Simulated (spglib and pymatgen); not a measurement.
```
CELL_PARAMETERS angstrom
      0.00000     2.58582     2.58582
      2.58582     0.00000     2.58582
      2.58582     2.58582     0.00000
ATOMIC_POSITIONS crystal
  Gd 0.00000 0.00000 0.00000
```

### Question
Give the reciprocal lattice vectors (with 2π) and the volume of the Brillouin zone.

### Answer
rows in 1/Å:
```
-1.2149   1.2149   1.2149
 1.2149  -1.2149   1.2149
 1.2149   1.2149  -1.2149
```

Zone volume 7.173 Å⁻³.

### Question
Reduce the Γ-centred 15×15×15 Monkhorst–Pack mesh by symmetry and time reversal: how many points are left?

### Answer
120 of 3375.

### Question
Give a standard band path and its points in this reciprocal basis.

### Answer
This is not unique; one that fits is the path of Hinuma et al. (seekpath, lattice type cF2): Γ–X, X–U, K–Γ, Γ–L, L–W, W–X.

| point | k1 | k2 | k3 |
|---|---|---|---|
| Γ | 0.0000 | 0.0000 | 0.0000 |
| X | 0.5000 | 0.0000 | 0.5000 |
| U | 0.6250 | 0.2500 | 0.6250 |
| K | 0.3750 | 0.3750 | 0.7500 |
| L | 0.5000 | 0.5000 | 0.5000 |
| W | 0.5000 | 0.2500 | 0.7500 |

Coordinates from mp-614502 of the Materials Project (computed, not measured). By spglib and pymatgen, symprec 0.01 Å.
